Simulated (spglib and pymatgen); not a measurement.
Simulated powder pattern, Fe Kα, λ = 1.93735 Å (kinematic, ideal powder, no thermal factors, no anomalous dispersion; the 14 strongest lines at most, above 1 %, up to 2θ = 90°):

```
2θ (°)  I/Imax (%)
------  ----------
18.15          4.4
36.29          100
36.77           26
42.30           48
46.38          2.2
61.03           27
61.68           25
73.13           14
73.42           23
74.02           15
77.06          9.1
78.22          3.3
```

Task: Pick the candidate that matches the pattern.
(A) AgRhO2, R-3m, hexagonal axes (No. 166), a = b = 3.1184 Å, c = 18.9994 Å, α = β = 90.00°, γ = 120.00°
(B) LaAgO2, R-3m, hexagonal axes (No. 166), a = b = 3.8152 Å, c = 18.4265 Å, α = β = 90.00°, γ = 120.00°
(C) FeAgO2, R-3m, hexagonal axes (No. 166), a = b = 2.9078 Å, c = 18.3819 Å, α = β = 90.00°, γ = 120.00°
(D) LaAsO3, P2₁/m (No. 11), a = 4.4344 Å, b = 5.3232 Å, c = 6.2223 Å, α = γ = 90.00°, β = 105.54°

Result: B, LaAgO2, R-3m, hexagonal axes (No. 166), a = b = 3.8152 Å, c = 18.4265 Å, α = β = 90.00°, γ = 120.00°

Other candidates: FeAgO2, DFT-relaxed, Materials Project mp-19225; AgRhO2, DFT-relaxed, Materials Project mp-1018033; LaAsO3, DFT-relaxed, Materials Project mp-1079050.

Structure: Materials Project mp-753260, relaxed with DFT. Analysis: spglib and pymatgen, 0.01 Å.
